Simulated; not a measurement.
GaBi: one structure

GaBi: cubic, a = 3.7362 Å, b = 3.7362 Å, c = 3.7362 Å, α = 90.00°, β = 90.00°, γ = 90.00°.

Question: Give the spacings of the planes (-1 2 -1) and (2 3 -1) and the angle between them.

Answer: d(-1 2 -1) = 1.525 Å, d(2 3 -1) = 0.999 Å, angle between normals 56.9°; both lie in the zone [1 -3 -7].

Question: Compute d for (233) and (001) and their interplanar angle.

Answer: d(233) = 0.797 Å, d(001) = 3.736 Å, angle between normals 50.2°; both lie in the zone [3 -2 0].

Question: Give the spacings of the planes (3 -1 -1) and (-1 0 2) and the angle between them.

Answer: d(3 -1 -1) = 1.126 Å, d(-1 0 2) = 1.671 Å, angle between normals 132.4°; both lie in the zone [-2 -5 -1].

Cell and atoms are relaxed ones (PBE, not spin-polarised, no dispersion term). These elements were put into this structure type; it need not be a real phase. Worked out with spglib and pymatgen to 0.01 Å.
